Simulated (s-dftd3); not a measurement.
C$_{2}$H$_{2}$, singlet, geometry from GFN2-xTB; D3(bj) for blyp (s-dftd3).

Here is a job for s-dftd3.
```
$ s-dftd3 mol.xyz --bj blyp --json dftd3.json --noedisp --grad

# file mol.xyz
4

C     -0.42358987     0.04211197     0.18653528
C      0.74588654    -0.07415368    -0.32846431
H     -0.65829888     0.73527653     0.98225098
H     -1.27548111    -0.54302623    -0.13067682
```

What the program printed (banner, timings and long lists left out):

```
-----------------------------------
 s i m p l e   D F T - D 3  v1.4.0
-----------------------------------

Rational (Becke-Johnson) damping: blyp-D3(BJ)
---------------------
  s6         1.0000
  s8         2.6996
  s9         0.0000
  a1         0.4298
  a2         4.2359
 alp        14.0000
--------------------

Dispersion energy:      -3.1818650947926E-03 Eh

Gradient norm:           8.4956580493117E-05 Eh/a0
--------------------------------------------------
     #    Z           dE/dx      dE/dy      dE/dz
--------------------------------------------------
     1    6 C    -1.150E-05  1.144E-06  5.066E-06
     2    6 C     6.315E-05 -6.278E-06 -2.781E-05
     3    1 H    -1.964E-05  1.537E-05  2.252E-05
     4    1 H    -3.200E-05 -1.024E-05  2.206E-07
--------------------------------------------------

Virial:
--------------------------------------------------
      component           x          y          z
--------------------------------------------------
          x       1.998E-04 -4.208E-06 -7.180E-05
          y      -4.208E-06  3.284E-05  3.537E-05
          z      -7.180E-05  3.537E-05  6.079E-05
--------------------------------------------------

[Info] JSON dump of results written to 'dftd3.json'
```
